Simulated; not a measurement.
# Vibrations of species on Ru(0001)

Aim: bond lengths and vibrational modes of species bound on Ru(0001).

Main program and level: unnamed code; DFT PBE, scalar-relativistic, plane waves, PAW; PAW set soft_1.

Report form: the programs' logs are mostly left out.

## 1. The bulk crystal behind the slab

It takes space group P6_3/mmc (No. 194, hexagonal). Conventional cell: a = 2.720 Å, b = 2.720 Å, c = 4.290 Å, α = 90.00°, β = 90.00°, γ = 120.00°. Nearest to Ru lie 12 Ru at 2.66 to 2.72 Å.

## 2. Relaxation of the host

The host crystal is relaxed at the same level, and its volume sets the scale of the cells that follow.

Contents of input.yaml:

```yaml
crystal:
  lattice:
    - [2.72, 0.0, 0.0]
    - [-1.36, 2.3555890983, 0.0]
    - [0.0, 0.0, 4.29]
  atoms:
    - { symbol: Ru, position: [0.3333333333, 0.6666666667, 0.25] }
    - { symbol: Ru, position: [0.6666666667, 0.3333333333, 0.75] }
kpoints:
  mp_grid: { grid: [21, 21, 12] }
hamiltonian:
  xc: pbe
  pseudopotentials: { kind: paw, paw: { folder: soft_1 } }
scf:
  occupations: { method: methfessel_paxton, width: 0.15 }
output:
  forces: true
  stress: true
  eigenvalues: true
relax:
  adjacent_minimum: "off"
  f_tol: 0.002
  max_steps: 60
  cell: { stress_tol: 0.02 }
```

On the command line:

```sh
> dft run input.yaml --threads 8 --pin off --max-ram 20480MiB --backend cpu --events-out ev --progress --plain --runs-dir out
```

Run time: 9.5 s. Hardware: 8 threads of Arm Neoverse N1, shared host; peak memory 0.48 GiB; 68 s of CPU time.

Little changed from the start: no atom moved by 0.005 Å and no cell edge by 0.1 %.

Numbers from this step:

```yaml
pressure: 0.001444 GPa
volume_per_atom: 13.76 Å³
gap_on_the_k_mesh: 0 eV
```

The forces vanish by symmetry.

## 3. Letting the atoms settle: N at the hcp hollow site, 1 monolayer

The slab carries N at the hcp hollow site, 1 monolayer. The typed slab is scaled evenly to the volume of the relaxed bulk, at the typed c/a. The lowest layers are held, and the other atoms relax. The program lengthens the typed cell of 22.8 Å along the normal to 39.3 Å, as its cut-off of the electrostatics needs, and moves no atom.

System of this step: N at the hcp hollow site, 1 monolayer on Ru(0001). The cell holds 5 atoms: 4 Ru and 1 N. Cell: a = 2.721 Å, b = 2.721 Å, c = 39.332 Å, α = 90.0°, β = 90.0°, γ = 60.0°. It derives from Ru. Vacuum lies along c.

Contents of input.yaml:

```yaml
crystal:
  lattice:
    - [2.7213240743, 0.0, 0.0]
    - [1.3606620371, 2.3567366824, 0.0]
    - [0.0, 0.0, 22.7731603988]
  atoms:
    - { symbol: Ru, position: [0.666667, 0.666667, 0.329495] }
    - { symbol: Ru, position: [0.0, 0.0, 0.423731] }
    - { symbol: Ru, position: [0.666667, 0.666667, 0.517967] }
    - { symbol: Ru, position: [0.0, 0.0, 0.612202] }
    - { symbol: "N", position: [0.666667, 0.666667, 0.670505] }
  periodic: [true, true, false]
kpoints:
  mp_grid: { grid: [12, 12, 1] }
hamiltonian:
  xc: pbe
  pseudopotentials: { kind: paw, paw: { folder: soft_1 } }
scf:
  occupations: { method: methfessel_paxton, width: 0.15 }
output:
  forces: true
  eigenvalues: true
relax:
  adjacent_minimum: "off"
  f_tol: 0.003
  max_steps: 120
  constraints: [{ sites: [0, 1] }]
```

It took 30 s on 8 threads; peak memory 0.82 GiB.

This run has no spin polarisation although its electron count is odd.

Relaxation path:

```csv
step,energy less that of the first step (eV),largest force component (eV/Å)
1,0.0000,2.4685
2,-0.1221,0.7945
3,-0.1534,0.1060
4,-0.1538,0.0053
5,-0.1538,0.0015
```

The run keeps the 6 symmetry operations that it works with, so distortions that break them were not tested.

The atoms that moved most (Å):

```csv
atom,dx,dy,dz,length
Ru4,0.000,0.000,0.114,0.114
N5,0.000,0.000,-0.023,0.023
```

Final coordinates:

```xyz
5
Lattice="2.7213 0.0000 0.0000 1.3607 2.3567 0.0000 0.0000 0.0000 39.3318" Properties=species:S:1:pos:R:3
Ru    2.7213    1.5712    7.5036
Ru    0.0000    0.0000    9.6497
Ru    2.7213    1.5712   11.7919
Ru    0.0000    0.0000   14.0561
N     2.7213    1.5712   15.2463
```

The largest force component left on a free atom is 1.5 meV/Å.

## 4. Modes of the chosen sites: N at the hcp hollow site, 1 monolayer

Only 2 sites are displaced (1 Ru and 1 N), with their periodic images, and all others stay at rest. This gives the modes that are localised on these sites for less work than the whole matrix.

input.yaml, the sections that differ from step 3:

```yaml
crystal:
  lattice:
    - [2.7213245951, 0.0, 0.0]
    - [1.3606622975, 2.3567362314, 0.0]
    - [0.0, 0.0, 39.3317508552]
  atoms:
    - { symbol: Ru, position: [0.6666666667, 0.6666666667, 0.1907782472] }
    - { symbol: Ru, position: [0.0, 0.0, 0.2453410748] }
    - { symbol: Ru, position: [0.6666666667, 0.6666666667, 0.2998051132] }
    - { symbol: Ru, position: [0.0, 0.0, 0.3573716952] }
    - { symbol: "N", position: [0.6666666667, 0.6666666667, 0.3876343648] }
  periodic: [true, true, false]
output:
  eigenvalues: true
phonons:
  method: fd
  supercell: [1, 1, 1]
  displaced_sites: [3, 4]
  rigid_motions: translations
# kpoints, hamiltonian, scf: as in step 3
# relax: removed
```

Wall time 47 s (8 threads); peak memory 0.95 GiB; 6.1 min of CPU time.

The other atoms of the cell are at rest; shares are of the kinetic energy, a minus sign marks an imaginary mode, and where like sites share a mode the one named is one choice of several. Modes of the displaced sites:

```csv
mode,frequency (cm⁻¹),share of Ru (%),share of N (%),site with the largest share,its share (%)
1,68.4,87,13,Ru4,87
2,68.4,87,13,Ru4,87
3,120.1,88,12,Ru4,88
4,425.1,13,87,N5,87
5,425.1,13,87,N5,87
6,524.6,12,88,N5,88
```

The same force constants with another mass on the added atoms, against the natural mean mass; listed are the real modes with at least half of their motion on these atoms, followed through small steps of mass, less those that pass through avoided crossings, where the squared overlap of new and old mass-weighted patterns is under 0.8. Modes after a change of mass:

```csv
substitution,mode,frequency (cm⁻¹),after (cm⁻¹),ratio
15N,4,425.1,412.6,1.03
15N,5,425.1,412.6,1.03
15N,6,524.6,509.2,1.03
```

The highest mode of the block lies at 524.6 cm⁻¹; the acoustic sum rule moved it by 0.0 cm⁻¹.

## 5. Letting the atoms settle: N at the hcp hollow site, 0.5 monolayer

The slab carries N at the hcp hollow site, 0.5 monolayer. The typed slab is scaled evenly to the volume of the relaxed bulk, at the typed c/a. The lowest layers are held, and the other atoms relax. The program lengthens the typed cell of 22.8 Å along the normal to 39.3 Å, as its cut-off of the electrostatics needs, and moves no atom.

System of this step: N at the hcp hollow site, 0.5 monolayer on Ru(0001). The cell holds 9 atoms: 8 Ru and 1 N. Cell: a = 5.443 Å, b = 2.721 Å, c = 39.332 Å, α = 90.0°, β = 90.0°, γ = 60.0°. It derives from Ru. Vacuum lies along c.

Contents of input.yaml:

```yaml
crystal:
  lattice:
    - [5.4426481486, 0.0, 0.0]
    - [1.3606620371, 2.3567366824, 0.0]
    - [0.0, 0.0, 22.7731603988]
  atoms:
    - { symbol: Ru, position: [0.833333, 0.666667, 0.329495] }
    - { symbol: Ru, position: [0.333333, 0.666667, 0.329495] }
    - { symbol: Ru, position: [0.0, 0.0, 0.423731] }
    - { symbol: Ru, position: [0.5, 0.0, 0.423731] }
    - { symbol: Ru, position: [0.833333, 0.666667, 0.517967] }
    - { symbol: Ru, position: [0.333333, 0.666667, 0.517967] }
    - { symbol: Ru, position: [0.0, 0.0, 0.612202] }
    - { symbol: Ru, position: [0.5, 0.0, 0.612202] }
    - { symbol: "N", position: [0.333333, 0.666667, 0.670505] }
  periodic: [true, true, false]
kpoints:
  mp_grid: { grid: [6, 12, 1] }
hamiltonian:
  xc: pbe
  pseudopotentials: { kind: paw, paw: { folder: soft_1 } }
scf:
  occupations: { method: methfessel_paxton, width: 0.15 }
output:
  forces: true
  eigenvalues: true
relax:
  adjacent_minimum: "off"
  f_tol: 0.003
  max_steps: 120
  constraints: [{ sites: [0, 1, 2, 3] }]
```

Elapsed: 3.9 min, on 8 threads; peak memory 2.1 GiB; 30 min of CPU time.

The steps of the relaxation:

```csv
step,energy less that of the first step (eV),largest force component (eV/Å)
1,0.0000,2.9695
2,-0.3424,1.4472
3,-0.2679,0.9560
4,-0.4283,0.0952
5,-0.4301,0.0432
6,-0.4304,0.0142
7,-0.4305,0.0057
8,-0.4305,0.0007
```

Relaxation step 3 was tried and not accepted.

The run keeps the 2 symmetry operations that it works with, so distortions that break them were not tested.

The atoms that moved most (Å):

```csv
atom,dx,dy,dz,length
N9,-0.105,0.060,-0.229,0.259
Ru7,-0.063,0.036,-0.022,0.076
Ru8,0.010,-0.006,0.059,0.060
Ru6,0.018,-0.011,-0.005,0.022
Ru5,-0.009,0.005,0.007,0.013
```

Final coordinates:

```cif
data_structure
_symmetry_space_group_name_H-M 'P 1'
_symmetry_Int_Tables_number 1
_cell_length_a 5.4426
_cell_length_b 2.7213
_cell_length_c 39.3318
_cell_angle_alpha 90.000
_cell_angle_beta 90.000
_cell_angle_gamma 60.000
_cell_volume 504.50
loop_
_atom_site_label
_atom_site_type_symbol
_atom_site_fract_x
_atom_site_fract_y
_atom_site_fract_z
_atom_site_occupancy
Ru1 Ru 0.83333 0.66667 0.19078 1
Ru2 Ru 0.33333 0.66667 0.19078 1
Ru3 Ru 0.00000 0.00000 0.24534 1
Ru4 Ru 0.50000 0.00000 0.24534 1
Ru5 Ru 0.83104 0.66896 0.30009 1
Ru6 Ru 0.33784 0.66216 0.29979 1
Ru7 Ru 0.98459 0.01541 0.35391 1
Ru8 Ru 0.50250 0.99750 0.35597 1
N9 N 0.30768 0.69232 0.38240 1
```

The largest force component left on a free atom is 0.75 meV/Å.

## 6. Force constants among chosen sites: N at the hcp hollow site, 0.5 monolayer

Only 3 sites are displaced (2 Ru and 1 N), with their periodic images, and all others stay at rest. This gives the modes that are localised on these sites for less work than the whole matrix.

Contents of input.yaml:

```yaml
crystal:
  lattice:
    - [5.4426489299, 4.511e-07, 0.0]
    - [1.3606624277, 2.3567364569, 0.0]
    - [0.0, 0.0, 39.3317508552]
  atoms:
    - { symbol: Ru, position: [0.833333, 0.666667, 0.1907782472] }
    - { symbol: Ru, position: [0.333333, 0.666667, 0.1907782472] }
    - { symbol: Ru, position: [0.0, 0.0, 0.2453410748] }
    - { symbol: Ru, position: [0.5, 0.0, 0.2453410748] }
    - { symbol: Ru, position: [0.8310381237, 0.6689618763, 0.3000906426] }
    - { symbol: Ru, position: [0.3378407988, 0.6621592012, 0.2997866734] }
    - { symbol: Ru, position: [-0.0154148442, 0.0154148442, 0.3539128781] }
    - { symbol: Ru, position: [0.5024950872, -0.0024950872, 0.3559717197] }
    - { symbol: "N", position: [0.3076849104, 0.6923150896, 0.3824027428] }
  periodic: [true, true, false]
kpoints:
  mp_grid: { grid: [6, 12, 1] }
hamiltonian:
  xc: pbe
  pseudopotentials: { kind: paw, paw: { folder: soft_1 } }
scf:
  occupations: { method: methfessel_paxton, width: 0.15 }
output:
  eigenvalues: true
phonons:
  method: fd
  supercell: [1, 1, 1]
  displaced_sites: [6, 7, 8]
  rigid_motions: translations
```

Wall time 7.2 min (8 threads); peak memory 2.6 GiB.

The other atoms of the cell are at rest; shares are of the kinetic energy, a minus sign marks an imaginary mode, and where like sites share a mode the one named is one choice of several. Modes of the displaced sites:

```csv
mode,frequency (cm⁻¹),share of Ru (%),share of N (%),site with the largest share,its share (%)
1,82.7,90,10,Ru8,63
2,83.2,93,7,Ru7,50
3,134.9,94,6,Ru8,79
4,176.7,97,3,Ru7,81
5,181.0,98,2,Ru7,73
6,257.5,94,6,Ru8,51
7,456.6,12,88,N9,88
8,512.6,11,89,N9,89
9,593.5,11,89,N9,89
```

The same force constants with another mass on the added atoms, against the natural mean mass; listed are the real modes with at least half of their motion on these atoms, followed through small steps of mass, less those that pass through avoided crossings, where the squared overlap of new and old mass-weighted patterns is under 0.8. Modes after a change of mass:

```csv
substitution,mode,frequency (cm⁻¹),after (cm⁻¹),ratio
15N,7,456.6,443.1,1.03
15N,8,512.6,497.3,1.031
15N,9,593.5,575.8,1.031
```

The highest mode of the block lies at 593.5 cm⁻¹; the acoustic sum rule moved it by 0.0 cm⁻¹.

## 7. Relaxation in the fixed cell: N at the hcp hollow site, 0.25 monolayer

The slab carries N at the hcp hollow site, 0.25 monolayer. The typed slab is scaled evenly to the volume of the relaxed bulk, at the typed c/a. The lowest layers are held, and the other atoms relax. The program lengthens the typed cell of 22.8 Å along the normal to 39.3 Å, as its cut-off of the electrostatics needs, and moves no atom.

System of this step: N at the hcp hollow site, 0.25 monolayer on Ru(0001). The cell holds 17 atoms: 16 Ru and 1 N. Cell: a = 5.443 Å, b = 5.443 Å, c = 39.332 Å, α = 90.0°, β = 90.0°, γ = 60.0°. It derives from Ru. Vacuum lies along c.

Contents of input.yaml:

```yaml
crystal:
  lattice:
    - [5.4426481486, 0.0, 0.0]
    - [2.7213240743, 4.7134733648, 0.0]
    - [0.0, 0.0, 22.7731603988]
  atoms:
    - { symbol: Ru, position: [0.833333, 0.333333, 0.329495] }
    - { symbol: Ru, position: [0.333333, 0.333333, 0.329495] }
    - { symbol: Ru, position: [0.833333, 0.833333, 0.329495] }
    - { symbol: Ru, position: [0.333333, 0.833333, 0.329495] }
    - { symbol: Ru, position: [0.0, 0.0, 0.423731] }
    - { symbol: Ru, position: [0.5, 0.0, 0.423731] }
    - { symbol: Ru, position: [0.0, 0.5, 0.423731] }
    - { symbol: Ru, position: [0.5, 0.5, 0.423731] }
    - { symbol: Ru, position: [0.833333, 0.333333, 0.517967] }
    - { symbol: Ru, position: [0.333333, 0.333333, 0.517967] }
    - { symbol: Ru, position: [0.833333, 0.833333, 0.517967] }
    - { symbol: Ru, position: [0.333333, 0.833333, 0.517967] }
    - { symbol: Ru, position: [0.0, 0.0, 0.612202] }
    - { symbol: Ru, position: [0.5, 0.0, 0.612202] }
    - { symbol: Ru, position: [0.0, 0.5, 0.612202] }
    - { symbol: Ru, position: [0.5, 0.5, 0.612202] }
    - { symbol: "N", position: [0.333333, 0.333333, 0.670505] }
  periodic: [true, true, false]
kpoints:
  mp_grid: { grid: [6, 6, 1] }
hamiltonian:
  xc: pbe
  pseudopotentials: { kind: paw, paw: { folder: soft_1 } }
scf:
  occupations: { method: methfessel_paxton, width: 0.15 }
output:
  forces: true
  eigenvalues: true
relax:
  adjacent_minimum: "off"
  f_tol: 0.003
  max_steps: 120
  constraints: [{ sites: [0, 1, 2, 3, 4, 5, 6, 7] }]
```

It took 3.4 min on 8 threads; peak memory 4.2 GiB; 27 min of CPU time.

Step by step:

```csv
step,energy less that of the first step (eV),largest force component (eV/Å)
1,0.0000,3.0612
2,-0.4932,1.5998
3,-0.5889,0.3888
4,-0.6097,0.0296
5,-0.6098,0.0051
6,-0.6099,0.0005
```

The run keeps the 6 symmetry operations that it works with, so distortions that break them were not tested.

The atoms that moved most (Å):

```csv
atom,dx,dy,dz,length
N17,0.000,0.000,-0.310,0.310
Ru13,0.000,0.000,-0.091,0.091
Ru16,0.056,0.032,-0.006,0.065
Ru14,0.000,-0.065,-0.006,0.065
Ru15,-0.056,0.032,-0.006,0.065
Ru10,0.000,0.000,-0.045,0.045
Ru9,0.000,0.017,0.030,0.034
Ru12,0.014,-0.008,0.030,0.034
```

Final coordinates:

```cif
data_structure
_symmetry_space_group_name_H-M 'P 1'
_symmetry_Int_Tables_number 1
_cell_length_a 5.4426
_cell_length_b 5.4426
_cell_length_c 39.3318
_cell_angle_alpha 90.000
_cell_angle_beta 90.000
_cell_angle_gamma 60.000
_cell_volume 1009.01
loop_
_atom_site_label
_atom_site_type_symbol
_atom_site_fract_x
_atom_site_fract_y
_atom_site_fract_z
_atom_site_occupancy
Ru1 Ru 0.83333 0.33333 0.19078 1
Ru2 Ru 0.33333 0.33333 0.19078 1
Ru3 Ru 0.83333 0.83333 0.19078 1
Ru4 Ru 0.33333 0.83333 0.19078 1
Ru5 Ru 0.00000 0.00000 0.24534 1
Ru6 Ru 0.50000 0.00000 0.24534 1
Ru7 Ru 0.00000 0.50000 0.24534 1
Ru8 Ru 0.50000 0.50000 0.24534 1
Ru9 Ru 0.83156 0.33687 0.30066 1
Ru10 Ru 0.33333 0.33333 0.29876 1
Ru11 Ru 0.83156 0.83156 0.30066 1
Ru12 Ru 0.33687 0.83156 0.30066 1
Ru13 Ru 0.00000 0.00000 0.35215 1
Ru14 Ru 0.50685 0.98630 0.35432 1
Ru15 Ru 0.98630 0.50685 0.35432 1
Ru16 Ru 0.50685 0.50685 0.35432 1
N17 N 0.33333 0.33333 0.38035 1
```

The largest force component left on a free atom is 0.52 meV/Å.

## 8. Modes of the chosen sites: N at the hcp hollow site, 0.25 monolayer

Only 4 sites are displaced (3 Ru and 1 N), with their periodic images, and all others stay at rest. This gives the modes that are localised on these sites for less work than the whole matrix.

Contents of input.yaml:

```yaml
crystal:
  lattice:
    - [5.4426491903, 0.0, 0.0]
    - [2.7213245951, 4.7134724627, 0.0]
    - [0.0, 0.0, 39.3317508552]
  atoms:
    - { symbol: Ru, position: [0.8333333333, 0.3333333333, 0.1907782472] }
    - { symbol: Ru, position: [0.3333333333, 0.3333333333, 0.1907782472] }
    - { symbol: Ru, position: [0.8333333333, 0.8333333333, 0.1907782472] }
    - { symbol: Ru, position: [0.3333333333, 0.8333333333, 0.1907782472] }
    - { symbol: Ru, position: [0.0, 0.0, 0.2453410748] }
    - { symbol: Ru, position: [0.5, 0.0, 0.2453410748] }
    - { symbol: Ru, position: [0.0, 0.5, 0.2453410748] }
    - { symbol: Ru, position: [0.5, 0.5, 0.2453410748] }
    - { symbol: Ru, position: [0.8315639599, 0.3368720802, 0.3006558787] }
    - { symbol: Ru, position: [0.3333333333, 0.3333333333, 0.2987648745] }
    - { symbol: Ru, position: [0.8315639599, 0.8315639599, 0.3006558787] }
    - { symbol: Ru, position: [0.3368720802, 0.8315639599, 0.3006558787] }
    - { symbol: Ru, position: [0.0, 0.0, 0.3521498422] }
    - { symbol: Ru, position: [0.5068496712, -0.0136993424, 0.3543198189] }
    - { symbol: Ru, position: [-0.0136993424, 0.5068496712, 0.3543198189] }
    - { symbol: Ru, position: [0.5068496712, 0.5068496712, 0.3543198189] }
    - { symbol: "N", position: [0.3333333333, 0.3333333333, 0.3803546404] }
  periodic: [true, true, false]
kpoints:
  mp_grid: { grid: [6, 6, 1] }
hamiltonian:
  xc: pbe
  pseudopotentials: { kind: paw, paw: { folder: soft_1 } }
scf:
  occupations: { method: methfessel_paxton, width: 0.15 }
output:
  eigenvalues: true
phonons:
  method: fd
  supercell: [1, 1, 1]
  displaced_sites: [13, 14, 15, 16]
  rigid_motions: translations
```

Elapsed: 8.7 min, on 8 threads; peak memory 6.3 GiB.

The other atoms of the cell are at rest; shares are of the kinetic energy, a minus sign marks an imaginary mode, and where like sites share a mode the one named is one choice of several. Modes of the displaced sites:

```csv
mode,frequency (cm⁻¹),share of Ru (%),share of N (%),site with the largest share,its share (%)
1,105.5,94,6,Ru16,40
2,105.5,94,6,Ru14,49
3,155.8,96,4,Ru14,32
4,157.7,100,0,Ru14,33
5,176.9,97,3,Ru15,47
6,176.9,97,3,Ru14,61
7,211.2,99,1,Ru15,41
8,211.2,99,1,Ru14,50
9,249.3,94,6,Ru16,31
10,458.8,11,89,N17,89
11,458.8,11,89,N17,89
12,564.9,10,90,N17,90
```

The same force constants with another mass on the added atoms, against the natural mean mass; listed are the real modes with at least half of their motion on these atoms, followed through small steps of mass, less those that pass through avoided crossings, where the squared overlap of new and old mass-weighted patterns is under 0.8. Modes after a change of mass:

```csv
substitution,mode,frequency (cm⁻¹),after (cm⁻¹),ratio
15N,10,458.8,445.1,1.031
15N,11,458.8,445.1,1.031
15N,12,564.9,547.7,1.031
```

The highest mode of the block lies at 564.9 cm⁻¹; the acoustic sum rule moved it by 0.0 cm⁻¹.

## 9. All members side by side

The members are set side by side.

The anchoring bond is the shortest distance from the first added atom to the slab, and like atoms elsewhere in the cell can differ; degenerate modes stand as often as they occur. The species side by side:

```csv
species,coverage (monolayer),anchoring bond,its length (Å),highest level (cm⁻¹),second (cm⁻¹),third (cm⁻¹)
N at the hcp hollow site,1,N-Ru,1.971,524.6,425.1,425.1
N at the hcp hollow site,0.5,N-Ru,1.891,593.5,512.6,456.6
N at the hcp hollow site,0.25,N-Ru,1.93,564.9,458.8,458.8
```

## 10. Results

```yaml
highest_mode_of_the_block_of_2_sites_n_at_the_hcp_hollow_site_1_monolayer: 524.6 cm⁻¹
highest_mode_of_the_block_of_3_sites_n_at_the_hcp_hollow_site_0p5_monolayer: 593.5 cm⁻¹
highest_mode_of_the_block_of_4_sites_n_at_the_hcp_hollow_site_0p25_monolayer: 564.9 cm⁻¹
```

**Reading.** With N at the hcp hollow site, 1 monolayer the highest mode of the block lies at 525 cm⁻¹, 88 % on N and 12 % on Ru. With N at the hcp hollow site, 0.5 monolayer the highest mode of the block lies at 594 cm⁻¹, 89 % on N and 11 % on Ru. With N at the hcp hollow site, 0.25 monolayer the highest mode of the block lies at 565 cm⁻¹, 90 % on N and 10 % on Ru. With all atoms beyond the displaced ones at rest, modes that spread into the slab are only rough; stretches of light atoms, well above the modes of the substrate atoms, are the least affected. Periodic images of the cell move in phase at the zone centre, so coupling to the images is part of these frequencies. These are harmonic frequencies at zero temperature: anharmonic shifts, linewidths and thermal expansion are left out. The runs are without spin polarisation, although the cell has an odd electron count.

[Logs are printed without paths, hosts, clocks, repeated set-up lines and the standing remarks that a program may print on its own settings, such as how far it seeks lower states.]

[Hosts, paths, dates, database ids (printed as entryN), source tags and the programs' standing remarks are cut or masked in the printed files.]
